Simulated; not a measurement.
A user runs the unnamed code on a (001) slab of Se (cut from a parent of space group no. 152; 6 atoms in the cell) and asks whether the run is sound. The aim is a self-consistent single point with DFT, PBE, plane waves, PAW files.

Input as run:

Input for the unnamed code:
```yaml
crystal:
  lattice:
    - [4.50482000, 0.00000000, 0.00000000]
    - [-2.25241000, 3.90128900, 0.00000000]
    - [0.00000000, 0.00000000, 22.29800000]
  atoms:
    - { symbol: Se, position: [0.22369400, 0.02446200, 0.31588100] }
    - { symbol: Se, position: [0.00623800, 0.21359400, 0.38748600] }
    - { symbol: Se, position: [0.78258300, 0.76861000, 0.45933800] }
    - { symbol: Se, position: [0.22334600, -0.00064900, 0.53805900] }
    - { symbol: Se, position: [-0.00840000, 0.20225700, 0.61337600] }
    - { symbol: Se, position: [0.77253800, 0.79172600, 0.68585900] }
basis:
  ecutwfc: 145.0
kpoints:
  mp_grid: { grid: [5, 5, 1] }
hamiltonian:
  xc: pbe
  pseudopotentials: { paw: { folder: ./paw }, kind: paw }
scf:
  occupations: { method: cold, width: 0.1 }
output:
  forces: true
  eigenvalues: true
  stress: true
```

Output (repeated stretches shortened):

```
WARN basis.ecutwfc = 145 eV is below the records' recommended cutoff, and the density's cutoff is lower with it unless basis.ecutrho_ratio is high enough to …
WARN dft: RAYON_NUM_THREADS=1 ignored (pool sized by the plan → 1); use --threads N
Pseudopotentials: kind: paw
Pseudopotential: Se, paw, valence charge 16
Crystal: 6 atoms, lattice volume = 391.879 Å³
Basis set: ecut = 145 eV, 1585 PW (Γ), exchange–correlation on 36×36×180 points (8 copies of the dense FFT grid, shifted against one another)
Bands: 58, of which v1, the nominal top of the filled ones, is band 48 counted from 1 (47 counted from 0)
Symmetry: 1 space group operations
Space group: P1 (ITA 1), of the structure as read, at distance tolerance 7.3e-5 Å
k-points: 13 of 25 (time reversal used)
Initial density: superposition of atomic densities (neutral atoms: chi_scale 0, normalization atom)
Initial wavefunctions: pseudopotential atomic-orbital guess
Eigensolver: davidson
Functional: x = pbe(κ = 0.804, μ = 0.2195149727645171), c = pbe(β = 0.06672455060314922)
SCF iter   1: F=—  HF=-32724.196364 eV  |F-HF|=—  |Δ(HF+E_count)|=         —  Δρ=3.90e-2  dr2=4.72e0  ethr=3.10e-3  ⟨swp⟩=7.4  Hψ=2773  notcnv=0  defer=4
all-band conjugate gradients solve this SCF's bands
preconditioner: auto → LDOS
SCF iter   2: F=—  HF=-32697.107135 eV  |F-HF|=—  |Δ(HF+E_count)|=    2.71e1  S|Δr|=    0.00e0  Δρ=3.12e-2  dr2=4.44e0  ethr=3.10e-3  ⟨swp⟩=3.0  Hψ=2275  notcnv=0  defer=52
   [... lines left out ...]
SCF iter   9: F=—  HF=-32693.748142 eV  |F-HF|=—  |Δ(HF+E_count)|=   8.55e-4  S|Δr|=    0.00e0  Δρ=2.32e-5  dr2=4.29e-6  ethr=9.68e-8  ⟨swp⟩=2.0  Hψ=794  notcnv=0  defer=52
SCF iter  10: F=—  HF=-32693.748148 eV  |F-HF|=—  |Δ(HF+E_count)|=   6.21e-6  S|Δr|=    0.00e0  Δρ=8.68e-6  dr2=7.66e-7  ethr=4.47e-9  ⟨swp⟩=2.0  Hψ=887  notcnv=0  defer=52
SCF iter  11: F=-32693.748149 eV  HF=-32693.748149 eV  |F-HF|=2.83e-8  |Δ(HF+E_count)|=   8.94e-7  S|Δr|=    0.00e0  Δρ=2.92e-6  dr2=8.67e-8  ethr=1.04e-10  ⟨swp⟩=11.2  Hψ=3047  notcnv=0
SCF 1 converged in 11 iterations: F = -32693.748149 eV  dr2 = 8.67e-8
Stability not checked (fill_not_monotonic)
Free energy (F): -32693.748149 eV
Internal energy: -32693.746181 eV  (E = F + TS)
E sigma→0 (E₀):  -32693.747493 eV
Entropy (-TS):   -0.001968 eV (-0.328 meV/atom)
Fermi energy:    -1.274485 eV
--- Forces (eV/Å), atoms counted from 1 ---
  atom   1  Se    -0.47941329     0.61634866     0.75487303
  atom   2  Se     0.80622418    -1.61543051    -0.20682113
  atom   3  Se     0.40391341     1.45056519    -0.02761143
   [... lines left out ...]
  atom   6  Se    -0.20667954     1.28249539    -1.38084314
--- Stress (GPa, compression-positive) ---
       -0.659786       0.053108      -0.087144
        0.053108      -1.251352      -0.040649
       -0.087144      -0.040649      -1.185127
  P = ⅓ Tr σ = -1.0321 GPa (-10.321 kbar)
  The stress holds the Pulay correction. Without it, at fixed plane waves, as pw.x and ABINIT print it: P = -153.5543 GPa
```

Question: Is anything amiss in this input, and did it matter?

Answer: The run is not sound. The fault is a basis or grid far too coarse for these potentials. The error of an incomplete plane-wave basis or grid does not cancel at such settings. To fix it, restore the cutoff that the potentials need and check convergence. The run converged in 11 iterations without an error; against the sound input the free energy goes up by 19.9 eV/atom and the largest force goes from 0.753 to 2.303 eV/Å.

An input that runs soundly differs in these lines (not the only fix; some lines may just follow from the change or write a value another way):
```diff
-basis:
-  ecutwfc: 145.0
-  occupations: { method: cold, width: 0.1 }
+  occupations: { method: cold, width: 0.0073 Ry }
```

With that input, the run converged in 11 iterations: free energy E − TS (on the zero of these files) -32813.1158 eV; Fermi level (on the code's own zero) -0.64 eV; pressure averaged over the cell with its vacuum -0.05 GPa; largest force (vector length) 0.753 eV/Å (DFT, PBE, plane waves, PAW files).

On the sound input: the starting cell comes from a database of computed structures (which also holds hypothetical and non-ambient phases and stackings), without a prior relaxation at this level. The slab is cut from that crystal, and its faces are unrelaxed. Its atoms were displaced at random. Spin polarisation is off, though cut faces can carry moments; the slab shows no gap.
